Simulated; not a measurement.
Unnamed-code run on MgCrSi2O6 (P1, 20 atoms in the cell): self-consistent single point

Method of the run: PBEsol+U, default PAW files made with PBE (plane waves; the unnamed code).

Input:

Input for the unnamed code:
```yaml
# MgCr(SiO3)2
crystal:
  lattice:
    - [4.991255, -4.522790, 0.000000]
    - [4.991255, 4.522790, 0.000000]
    - [-1.919953, 0.000000, 5.037514]
  atoms:
    - { symbol: Mg, position: [0.396310, 0.596905, 0.498669] }
    - { symbol: Mg, position: [0.593699, 0.406341, -0.005824] }
    - { symbol: Cr, position: [0.234071, 0.772076, -0.001982], spin: 3.0 }
    - { symbol: Cr, position: [0.769781, 0.232074, 0.499957], spin: 3.0 }
    - { symbol: Si, position: [0.889062, 0.700671, 0.527117] }
    - { symbol: Si, position: [0.291142, 0.114834, 0.469001] }
    - { symbol: Si, position: [0.114244, 0.295753, 0.975945] }
    - { symbol: Si, position: [0.705414, 0.886719, 0.028218] }
    - { symbol: O, position: [0.149860, 0.144574, 0.186393] }
    - { symbol: O, position: [0.857658, 0.852193, 0.812936] }
    - { symbol: O, position: [0.851009, 0.856538, 0.312472] }
    - { symbol: O, position: [0.143165, 0.145913, 0.684051] }
    - { symbol: O, position: [0.708914, 0.532351, 0.406854] }
    - { symbol: O, position: [0.467473, 0.294746, 0.601902] }
    - { symbol: O, position: [0.292254, 0.466972, 0.103263] }
    - { symbol: O, position: [0.534532, 0.703184, 0.897985] }
    - { symbol: O, position: [0.122034, 0.622892, 0.596022] }
    - { symbol: O, position: [0.374696, 0.876195, 0.397767] }
    - { symbol: O, position: [0.878366, 0.371973, 0.908690] }
    - { symbol: O, position: [0.628057, 0.125355, 0.100563] }
basis:
  ecutwfc: 420.0
kpoints:
  mp_grid: { grid: [3, 3, 4], shift: [0.5, 0.5, 0.5] }
hamiltonian:
  xc: pbesol
  pseudopotentials: { kind: paw }
  hubbard: { sites: [{ species: Cr, l: d, u_eff: 3.7 }] }
magnetization:
  spin_polarized: true
scf:
  occupations: { method: gaussian, width: 0.01 }
output:
  forces: true
  eigenvalues: true
  stress: true
```

Output (repeated stretches shortened):

```
WARN dft: RAYON_NUM_THREADS=1 ignored (pool sized by the plan → 1); use --threads N
Mg: projections on atomic orbitals take those of the free atom [He] 2s2 2p6 3s2, of charge +0.00 (hamiltonian.pseudopotentials.projection_atoms) …
Cr: projections on atomic orbitals take those of the free atom [Ne] 3s2 3p6 3d5 4s1, of charge +0.00 (hamiltonian.pseudopotentials.projection_atoms) …
Si: projections on atomic orbitals take those of the free atom [Ne] 3s2 3p2, of charge +0.00 (hamiltonian.pseudopotentials.projection_atoms) …
O: projections on atomic orbitals take those of the free atom [He] 2s2 2p4, of charge +0.00 (hamiltonian.pseudopotentials.projection_atoms) …
Pseudopotentials: kind: paw
Pseudopotential: Mg, paw, valence charge 10
Pseudopotential: Cr, paw, valence charge 14
Pseudopotential: Si, paw, valence charge 4
Pseudopotential: O, paw, valence charge 6
Crystal: 20 atoms, lattice volume = 227.438 Å³
Basis set: ecut = 420 eV, 4449 PW (Γ), exchange–correlation on 96×96×80 points (8 copies of the dense FFT grid, shifted against one another)
Bands: 91, of which v1, the nominal top of the filled ones, is band 68 counted from 1 (67 counted from 0)
Symmetry: 1 space group operations
Space group: P1 (ITA 1), of the structure as read, at distance tolerance 6.1e-5 Å
Magnetic group: BNS 1.1 (UNI 1), of the structure as read, at distance tolerance 6.1e-5 Å
k-points: 18 of 36 (time reversal used)
PAW frozen core: Mg, regenerated for the run's functional, and the local potential with it
PAW frozen core: Cr, regenerated for the run's functional, and the local potential with it
PAW frozen core: Si, regenerated for the run's functional, and the local potential with it
PAW frozen core: O, regenerated for the run's functional, and the local potential with it
Initial density: superposition of atomic densities (chi_scale 0.1, normalization cell, long waves kept (reshape's long-wave potential 0.29 eV rms))
Starting moments: Σ|m| = 6 μB on 2 of 20 sites
Initial wavefunctions: pseudopotential atomic-orbital guess
Eigensolver: davidson
Functional: x = pbesol(κ = 0.804, μ = 0.12345679012345678), c = pbesol(β = 0.046)
SCF iter   1: F=—  HF=-19760.040420 eV  |F-HF|=—  |Δ(HF+E_count)|=         —  Δρ=7.65e-2 (↑7.65e-2 ↓4.09e-2)  dr2=2.76e1  dr2_m=2.61e0  M=8.000 μB ∫|m|=8.799 μB  β_m=1.00  ethr=3.10e-3  ⟨swp⟩=6.0  Hψ=13966  notcnv=0  defer=13
all-band conjugate gradients solve this SCF's bands
preconditioner: auto → Resta (q_TF=auto, 2.504 Å⁻¹)
spin=Collinear: Resta preconditioning applied to the charge; magnetization (m = ρ↑ − ρ↓) channel mixes plain (no charge-response kernel on spin).
SCF iter   2: F=—  HF=-19755.786698 eV  |F-HF|=—  |Δ(HF+E_count)|=    4.25e0  Δρ=2.92e-2 (↑2.92e-2 ↓2.77e-2)  dr2=8.66e0  dr2_m=6.84e-2  M=8.000 μB ∫|m|=8.595 μB  β_m=0.30  ethr=3.10e-3  ⟨swp⟩=2.5  Hψ=6640  notcnv=0  defer=534
   [... lines left out ...]
SCF iter  12: F=—  HF=-19755.712932 eV  |F-HF|=—  |Δ(HF+E_count)|=   7.44e-6  Δρ=2.63e-5 (↑2.63e-5 ↓1.41e-5)  dr2=2.57e-6  dr2_m=2.45e-7  M=8.000 μB ∫|m|=8.262 μB  β_m=0.91  ethr=8.90e-9  ⟨swp⟩=2.3  Hψ=5107  notcnv=0  defer=527
SCF iter  13: F=—  HF=-19755.712934 eV  |F-HF|=—  |Δ(HF+E_count)|=   1.21e-6  Δρ=1.81e-5 (↑1.81e-5 ↓1.32e-5)  dr2=1.33e-6  dr2_m=7.99e-8  M=8.000 μB ∫|m|=8.262 μB  β_m=0.89  ethr=1.89e-9  ⟨swp⟩=2.0  Hψ=5125  notcnv=0  defer=527
SCF iter  14: F=—  HF=-19755.712934 eV  |F-HF|=—  |Δ(HF+E_count)|=   1.23e-7  Δρ=8.10e-6 (↑8.10e-6 ↓4.59e-6)  dr2=1.69e-7  dr2_m=2.95e-8  M=8.000 μB ∫|m|=8.262 μB  β_m=0.94  ethr=9.80e-10  ⟨swp⟩=2.0  Hψ=4761  notcnv=0  defer=527
SCF iter  15: F=-19755.712934 eV  HF=-19755.712934 eV  |F-HF|=3.32e-8  |Δ(HF+E_count)|=   2.42e-7  Δρ=4.82e-6 (↑4.82e-6 ↓3.01e-6)  dr2=6.75e-8  dr2_m=8.78e-9  M=8.000 μB ∫|m|=8.262 μB  ethr=7.35e-11  ⟨swp⟩=13.4  Hψ=16975  notcnv=0
SCF 1 converged in 15 iterations: F = -19755.712934 eV  dr2 = 6.75e-8
SCF converged after 15 iterations
Magnetization: 8.0000 μB (72.0000 up, 64.0000 down)
Absolute magnetization: 8.2706 μB (∫|ρ↑−ρ↓|, with the PAW one-centre terms)
Spin contamination: 0.0389 ħ² per cell (⟨S²⟩ above its minimum at these occupations)
Per-site moments (μB) at R_I (Å): [(0.0006502373638082355, 0.8371569313859172), (0.0006214907361949192, 0.8349985945529295), (3.1762179079247685, 0.8542439342486865), (3.176534466730918, 0.8550759074533014), (0.0014228585572908681, [...]
Free energy (F): -19755.712934 eV
Harris-Foulkes:  -19755.712934 eV  (|F-HF|=3.32e-8)
Internal energy: -19755.712934 eV  (E = F + TS)
E sigma→0 (E₀):  -19755.712934 eV
Fermi energy:    8.158068 eV
--- Per-component energies (eV) ---
  E_band       = -1373.572680
  E_kinetic    = 3134.082358
  E_local      = -11780.209767  (includes V_loc(G=0)·N_el)
  E_nonlocal   = 1041.516981
  E_hartree    = 4487.089263
  E_xc         = -1429.450649
  E_vxc        = -1741.299066  (∫ρ·V_xc dr)
  E_hubbard    = 1.768327  (on-site DFT+U / exact-exchange correction)
  E_vhub       = -13.061067  (the Hubbard potential's part of the band-sum identity)
  E_paw        = -6736.833648  (= ΣΔE_a)
  E_vpaw       = -988.791671  (= ΣTr[D̂ρ^β])
  E_aug_tail   = 0.030795  (compensation charges beyond the density's cutoff)
  E_ewald      = -8474.694014
  E_core_change = 0.987421  (= ΣΔE_core)
  E_smearing   = -0.000000  (= −TS)
  E_closure    = 0.000000  (closes the sum)
  Σ components = -19755.712934   (vs F -19755.712934, Δ=0.00e0)
--- Forces (eV/Å), atoms counted from 1 ---
  atom   1  Mg     0.28059564    -0.38484252     0.01923175
  atom   2  Mg    -0.06301745    -0.09924714     0.40469505
  atom   3  Cr    -0.11900138    -0.49776823     0.00136981
  atom   4  Cr    -0.04064022     0.43755759     0.07931961
  atom   5  Si    -0.25441624     1.91786278    -0.88655761
  atom   6  Si     0.64777550    -0.50241033     1.73437559
  atom   7  Si     0.26563210    -0.76186783     0.10513909
  atom   8  Si    -0.13092231    -0.47552679    -1.22446085
  atom   9  O      0.04368921     0.50844708    -0.96841324
   [... lines left out ...]
       -5.578694      -0.863087       0.296227
       -0.863090      -3.279810      -1.195242
        0.296275      -1.195228      -5.158690
  P = ⅓ Tr σ = -4.6724 GPa (-46.724 kbar)
  The stress holds the Pulay correction. Without it, at fixed plane waves, as pw.x and ABINIT print it: P = -5.3270 GPa
--- Band table (eV; the first three rows and the last of 36) ---
  k-point 0 ↑: bands = ["-66.2454", "-66.2401", "-64.5368", "-64.3970", "-36.2964", "-36.1596", "-35.9619", "-35.8403", "-35.8201", "-35.6979", "-33.2077", "-33.1994", "-33.1973", "-33.1918", "-33.1883", "-33.1824", "-13.6119", "-13.3219", [...]
  k-point 1 ↑: bands = ["-66.2456", "-66.2404", "-64.5368", "-64.3970", "-36.2964", "-36.1596", "-35.9620", "-35.8403", "-35.8201", "-35.6979", "-33.2069", "-33.2009", "-33.1961", "-33.1927", "-33.1874", "-33.1825", "-13.3370", "-13.0749", [...]
  k-point 2 ↑: bands = ["-66.2456", "-66.2404", "-64.5368", "-64.3970", "-36.2964", "-36.1596", "-35.9620", "-35.8403", "-35.8201", "-35.6979", "-33.2069", "-33.2009", "-33.1961", "-33.1927", "-33.1874", "-33.1825", "-13.3859", "-13.0673", [...]
  k-point 17 ↓: bands = ["-66.2437", "-66.2385", "-60.7555", "-60.6174", "-33.2070", "-33.2011", "-33.1960", "-33.1924", "-33.1871", "-33.1822", "-33.0979", "-32.9636", "-32.0420", "-31.9017", "-31.7418", "-31.6019", "-13.3005", "-13.0534", [...]
Occupation matrices written to occupation_matrices
```

The run converged in 15 iterations.

The starting cell comes from a database of computed structures (which also holds hypothetical and non-ambient phases and stackings), without a prior relaxation at this level. Its atoms were displaced at random from the sites of space group no. 15. The magnetic order is the one reached from the typed start; others were not searched systematically. With U or open f shells several self-consistent states can exist. With a pressure of about -5 GPa the cell is away from its equilibrium volume at this level. Forces in this geometry exceed 1 eV/Å. The unnamed code's pressure includes its estimate of the finite-basis (Pulay) stress. Without the estimate this run gives -5.33 GPa. The shifted mesh does not hold Γ, so a gap read on it misses any band edge there.

These are the values that this program gave, and no reference: magnets with a U can end in a higher state.

Cost on one core of a shared machine: roughly 2 min.
